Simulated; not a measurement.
Cartesian coordinates (Å):
```xyz
11

Nb     0.0941     0.0034    -0.1329
O      1.3800    -1.1092     0.6936
H      1.7634    -1.7750     1.2705
O      0.9459     1.6349     0.3756
H      0.4923     2.4742     0.2175
O      0.4730    -0.6025    -1.9035
H     -0.0983    -0.3225    -2.6316
O     -1.2618    -0.8483     0.9834
H     -0.9308    -1.5300     1.5828
O     -1.4649     0.9583    -0.7459
H     -2.3624     0.8151    -0.4196
```
Charge 0, spin multiplicity 1.

Level of theory: frozen-core CCSD(T)/def2-TZVPP // r2SCAN-D4/def2-SVP run with an electronic-structure code.

- HF energy = -433.99380 Ha
- MP2 correlation energy = -1.69141 Ha

**Question.** Estimate the CCSD correlation energy, the (T) correction, the total energy and the T1 diagnostic.

**Answer.** 
```json
{
 "CCSD correlation energy": "-1.67108 Ha",
 "(T) correction": "-0.07618 Ha",
 "CCSD(T) total energy": "-435.74106 Ha",
 "T1 diagnostic": "0.021"
}
```
